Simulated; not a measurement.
Molecule: 3-fluoro-2,5-dihydrofuran, C₄H₅FO (charge 0, singlet). 
Coordinates optimised at B3LYP-D3(BJ)/def2-TZVP:
```xyz
11

F      2.0023     0.5630     0.2072
C      0.7014     0.2776     0.0866
C     -0.3197     1.1085     0.1760
C     -1.5736     0.3149    -0.0307
O     -1.1413    -1.0417    -0.2438
C      0.2770    -1.1300    -0.1820
H     -0.2821     2.1699     0.3631
H     -2.1457     0.6494    -0.9038
H     -2.2405     0.3454     0.8386
H      0.6814    -1.5096    -1.1285
H      0.5864    -1.8142     0.6177
```
Charge 0, spin multiplicity 1.

Basis-set convergence of Hartree-Fock and CCSD(T) correlation energies (hartree) with the program. Cores are frozen in the correlated levels unless marked. Spin-orbit coupling is left out. No relativistic terms.

| basis | functions | E(HF) | E(corr, CCSD(T)) | rough core time |
|---|---|---|---|---|
| cc-pVDZ | 109 | -328.65684 | -0.96462 | under 20 s |
| cc-pVTZ | 250 | [?] | [?] | 2.7 min |

What belongs in the gaps?


- cc-pVTZ, E(HF): -328.75715
- cc-pVTZ, E(corr, CCSD(T)): -1.19988
